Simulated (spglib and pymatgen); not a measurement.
```
CELL_PARAMETERS angstrom
      4.22108     0.00000     0.00000
      0.00000     4.22108     0.00000
      0.00000     0.00000     6.74016
ATOMIC_POSITIONS crystal
  Sm 0.50000 0.00000 0.68148
  Sm 0.00000 0.50000 0.31852
  Si 0.50000 0.00000 0.17887
  Si 0.00000 0.50000 0.82113
  Ru 0.00000 0.00000 0.00000
  Ru 0.50000 0.50000 0.00000
```

Question: Compute the reciprocal basis b1, b2, b3 (a_i·b_j = 2π δ_ij).

Answer: rows in 1/Å:
```
1.4885  0.0000  0.0000
0.0000  1.4885  0.0000
0.0000  0.0000  0.9322
```

Zone volume 2.065 Å⁻³.

Question: How many irreducible k-points remain of a Γ-centred 10×10×7 mesh, with time reversal?

Answer: 84 of 700.

The structure is the DFT-relaxed one (GGA, GGA+U or r2SCAN) of Materials Project entry mp-8655. (spglib and pymatgen; tolerance 0.01 Å.)
